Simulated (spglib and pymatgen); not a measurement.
Film: EuCoGe3, I4mm (No. 107), a = b = 4.2886 Å, c = 9.8585 Å, α = β = γ = 90.00°.

Substrate: Cu, Fm-3m (No. 225), a = b = c = 3.5774 Å, α = β = γ = 90.00°; face (111).

Task: Find a small coincidence cell for low-index faces of EuCoGe3 on Cu (111), and its misfit.

Result: Several could match; the one computed here: lattice matching after Zur and McGill, cells up to 250 Å², about 3 % in length and 1 % in angle, strain as put on the film; geometry alone, chemistry at the interface ignored.

```csv
film face,film meshes,substrate meshes,area (Å²),side 1 (Å),side 2 (Å),angle (°),strain 1 (%),strain 2 (%)
(001),3,10,55.4,4.38,12.65,90.0,+2.2,-1.7
(100),1,8,44.3,4.38,10.12,90.0,+2.2,+2.6
(110),7,36,199.5,10.12,20.08,79.1,-2.2,-2.7
(101),3,13,72.0,4.38,16.59,82.4,+2.2,+2.0
```

Cu: Structure: Materials Project mp-30, relaxed with DFT.

Structure: Materials Project mp-10690, relaxed with DFT. Worked out with spglib and pymatgen to 0.01 Å.
